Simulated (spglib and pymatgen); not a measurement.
Space group P6₃/mcm (No. 193); a = b = 8.0772 Å, c = 5.6199 Å, α = β = 90.00°, γ = 120.00°

| atom | site | symmetry | x | y | z |
|---|---|---|---|---|---|
| Zr | 6g | m2m | 0.2541 | 0.2541 | 0.7500 |
| Zr | 4d | 3.2 | 0.3333 | 0.6667 | 0.0000 |
| Ge | 6g | m2m | 0.3881 | 0.3881 | 0.2500 |

Task: Generate every atomic position in the conventional cell.

Result: 16 atoms, in fractional coordinates:

```tsv
atom	x	y	z
Zr	0.0000	0.2541	0.2500
Zr	0.0000	0.7459	0.7500
Zr	0.2541	0.0000	0.2500
Zr	0.2541	0.2541	0.7500
Zr	0.7459	0.0000	0.7500
Zr	0.7459	0.7459	0.2500
Zr	0.3333	0.6667	0.0000
Zr	0.3333	0.6667	0.5000
Zr	0.6667	0.3333	0.0000
Zr	0.6667	0.3333	0.5000
Ge	0.0000	0.3881	0.7500
Ge	0.0000	0.6119	0.2500
Ge	0.3881	0.0000	0.7500
Ge	0.3881	0.3881	0.2500
Ge	0.6119	0.0000	0.2500
Ge	0.6119	0.6119	0.7500
```

The structure is the DFT-relaxed one (GGA, GGA+U or r2SCAN) of Materials Project entry mp-17706. By spglib and pymatgen, symprec 0.01 Å.
